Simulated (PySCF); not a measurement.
Gas-phase reaction: SnF2 + SF4 ⇌ SnS + 3 F2

Computed with PySCF and rigid-rotor harmonic-oscillator thermochemistry at 1 bar. S°(298 K) at PBE0/def2-TZVP differs from the NASA 1993 table for SF4 (-5 J/mol/K); whether the harmonic model or the table's entry is off was not settled. † marks an energy on the PBE0/def2-TZVP geometry and frequencies; other levels use their own. MP2 and CCSD(T) freeze the core. All species are closed-shell singlets. Sn: scalar-relativistic def2 core potential, no spin-orbit coupling. MP2 isn't extrapolated to the basis-set limit; its ΔH°(298 K) is 1280.9 kJ in def2-SVP and 1450.7 kJ in def2-TZVPP. CCSD(T) isn't extrapolated to the basis-set limit; its ΔH°(298 K) is 1188.2 kJ in def2-SVP and 1360.2 kJ in def2-TZVPP. The harmonic model lacks anharmonicity and excited electronic states, which grow with temperature; levels with a mode under 35 cm⁻¹ are left out. Warning, large T1 diagnostic: SnS (CCSD(T)/def2-TZVPP†).

```json
[
 {"level": "CCSD(T)/def2-TZVPP†", "ΔE electronic, kJ": "1369", "ΔH°(298 K), kJ": "1360", "ΔS°(298 K), J/K": "273", "ΔG°(1200 K), kJ": "1041"},
 {"level": "HF/def2-TZVP†", "ΔE electronic, kJ": "1456", "ΔH°(298 K), kJ": "1448", "ΔS°(298 K), J/K": "273", "ΔG°(1200 K), kJ": "1128"},
 {"level": "M06-2X/def2-TZVP†", "ΔE electronic, kJ": "1474", "ΔH°(298 K), kJ": "1466", "ΔS°(298 K), J/K": "273", "ΔG°(1200 K), kJ": "1146"},
 {"level": "MP2/def2-SVP†", "ΔE electronic, kJ": "1289", "ΔH°(298 K), kJ": "1281", "ΔS°(298 K), J/K": "273", "ΔG°(1200 K), kJ": "961"},
 {"level": "PBE/def2-SVP", "ΔE electronic, kJ": "1255", "ΔH°(298 K), kJ": "1246", "ΔS°(298 K), J/K": "269", "ΔG°(1200 K), kJ": "931"},
 {"level": "PBE0/def2-QZVP†", "ΔE electronic, kJ": "1445", "ΔH°(298 K), kJ": "1436", "ΔS°(298 K), J/K": "273", "ΔG°(1200 K), kJ": "1117"},
 {"level": "PBE0/def2-SVP†", "ΔE electronic, kJ": "1278", "ΔH°(298 K), kJ": "1270", "ΔS°(298 K), J/K": "273", "ΔG°(1200 K), kJ": "950"},
 {"level": "PBE0/def2-TZVP", "ΔE electronic, kJ": "1421", "ΔH°(298 K), kJ": "1413", "ΔS°(298 K), J/K": "273", "ΔG°(1200 K), kJ": "1093"},
 {"level": "LDA/def2-TZVP†", "ΔE electronic, kJ": "1520", "ΔH°(298 K), kJ": "1512", "ΔS°(298 K), J/K": "273", "ΔG°(1200 K), kJ": "1192"},
 {"level": "ωB97X-V/def2-TZVP†", "ΔE electronic, kJ": "1443", "ΔH°(298 K), kJ": "1435", "ΔS°(298 K), J/K": "273", "ΔG°(1200 K), kJ": "1115"}
]
```
ΔH° is lowest at PBE/def2-SVP and highest at LDA/def2-TZVP†. No reference value is set beside these.
